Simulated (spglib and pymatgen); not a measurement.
# Dy₂Tc₂O₇ in Fd-3m

```cif
data_Dy16O56Tc16
_chemical_formula_sum 'Dy16 Tc16 O56'
_space_group_name_H-M_alt 'Fd-3m :1'
_space_group_IT_number 227
_space_group_name_Hall 'F 4d 2 3 -1d'
_cell_length_a 10.31697
_cell_length_b 10.31697
_cell_length_c 10.31697
_cell_angle_alpha 90.000
_cell_angle_beta 90.000
_cell_angle_gamma 90.000
loop_
_atom_site_label
_atom_site_type_symbol
_atom_site_symmetry_multiplicity
_atom_site_Wyckoff_symbol
_atom_site_fract_x
_atom_site_fract_y
_atom_site_fract_z
_atom_site_occupancy
Dy1 Dy 16 d 0.62500 0.62500 0.62500 1
Tc1 Tc 16 c 0.12500 0.12500 0.12500 1
O1 O 48 f 0.00000 0.00000 0.21332 1
O2 O 8 b 0.50000 0.50000 0.50000 1
```

### Question
Decompose the zone-centre vibrations into irreducible representations and say which are IR or Raman active.

### Answer
Point group m-3m, 22 atoms in the primitive cell, 66 modes. Γ = A1g + Eg + 2T1g + 4T2g + 3A2u + 3Eu + 8T1u + 4T2u. Acoustic: T1u. IR active: 7T1u. Raman active: A1g + Eg + 4T2g. Silent: 2T1g + 3A2u + 3Eu + 4T2u. (Labels as in phonopy's character tables, standard setting.)

Structure: Materials Project mp-558960, relaxed with DFT. Worked out with spglib and pymatgen to 0.01 Å.
